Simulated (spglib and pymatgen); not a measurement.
Simulated powder pattern, Cu Kα1, λ = 1.54056 Å (kinematic, ideal powder, no thermal factors, no anomalous dispersion; the 14 strongest lines at most, above 1 %, up to 2θ = 90°):

```
2θ (°)  I/Imax (%)
------  ----------
11.72           38
14.25           28
15.17           69
15.43          100
19.49           48
27.05           28
28.73           40
29.14           71
30.34           67
30.55           40
35.81           62
46.39           57
46.65           30
48.31           34
```

Which structure gives this pattern?
(A) TaTeBr9, P2₁/m (No. 11), a = 6.7870 Å, b = 11.6715 Å, c = 10.1757 Å, α = γ = 90.00°, β = 103.80°
(B) TaTe4Ru, Pmn2₁ (No. 31), a = 3.7676 Å, b = 12.6466 Å, c = 13.6360 Å, α = β = γ = 90.00°
(C) TaTe4Os, Pmn2₁ (No. 31), a = 3.7731 Å, b = 12.5684 Å, c = 13.7570 Å, α = β = γ = 90.00°
(D) Te6IrBr3, R-3c, hexagonal axes (No. 167), a = b = 15.0590 Å, c = 9.9057 Å, α = β = 90.00°, γ = 120.00°

A, TaTeBr9, P2₁/m (No. 11), a = 6.7870 Å, b = 11.6715 Å, c = 10.1757 Å, α = γ = 90.00°, β = 103.80°

Other candidates: Te6IrBr3, DFT-relaxed, Materials Project mp-1188957; TaTe4Os, DFT-relaxed, Materials Project mp-1190784; TaTe4Ru, DFT-relaxed, Materials Project mp-1191708.

Structure: Materials Project mp-29716, relaxed with DFT. By spglib and pymatgen, symprec 0.01 Å.
